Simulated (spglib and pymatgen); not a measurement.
KMg₃Cu(AsO₄)₃: a form to analyse

Space group C2/c (No. 15); a = 12.142 Å, b = 12.776 Å, c = 6.752 Å, α = γ = 90.00°, β = 112.78°

```csv
atom,site,symmetry,x,y,z
K,4e,2,0.0000,0.4846,0.2500
Mg,4e,2,0.0000,0.2436,0.7500
Mg,8f,1,0.2816,0.1579,0.3720
Cu,4e,2,0.0000,0.0011,0.2500
As,4e,2,0.0000,0.2136,0.2500
As,8f,1,0.2374,0.3846,0.1275
O,8f,1,0.3383,0.1701,0.1180
O,8f,1,0.0372,0.2869,0.4760
O,8f,1,0.3189,0.0046,0.3773
O,8f,1,0.1046,0.1195,0.2629
O,8f,1,0.3880,0.3874,0.1857
O,8f,1,0.2172,0.3118,0.3210
```

Primitive lattice vectors (Å):
```
 6.0709  -6.3880   0.0000
 6.0709   6.3880   0.0000
-2.6143   0.0000   6.2254
```

Q: Compute the reciprocal basis b1, b2, b3 (a_i·b_j = 2π δ_ij).

A: rows in 1/Å:
```
 0.5175  -0.4918   0.2173
 0.5175   0.4918   0.2173
 0.0000   0.0000   1.0093
```

Zone volume 0.5137 Å⁻³.

Q: Reduce the Γ-centred 4×4×4 Monkhorst–Pack mesh by symmetry and time reversal: how many points are left?

A: 24 of 64.

The structure is the DFT-relaxed one (GGA, GGA+U or r2SCAN) of Materials Project entry mp-1211416. Analysis: spglib and pymatgen, 0.01 Å.
